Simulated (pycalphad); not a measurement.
Source of the numbers: pycalphad with the COST 507 light-alloy database (1999); pressure 1 atm. No gas phase is included, though pure Mg would boil below 1650 K. The data set is of 1999 and partly superseded. Diffusion is slow at the low end, where real alloys seldom reach equilibrium.

Problem. How does the equilibrium phase assembly of Mn-0.52Mg (at.%) change on cooling from 1650 K to 350 K?

Solution. 
```
T (K)        phases above       phases below
------  -----------------  -----------------
1511.8             LIQUID    BCC_A2 + LIQUID
1409.6    BCC_A2 + LIQUID    FCC_A1 + LIQUID
1360.3    FCC_A1 + LIQUID   CUB_A13 + LIQUID
980.0    CUB_A13 + LIQUID  CBCC_A12 + LIQUID
923.8   CBCC_A12 + LIQUID  CBCC_A12 + HCP_A3
```
Changes were sought between steps of 50 K, so a narrower field can be missed.

FCC_A1 is fcc; BCC_A2 is bcc; HCP_A3 is hcp; CBCC_A12 is α-Mn; CUB_A13 is β-Mn.
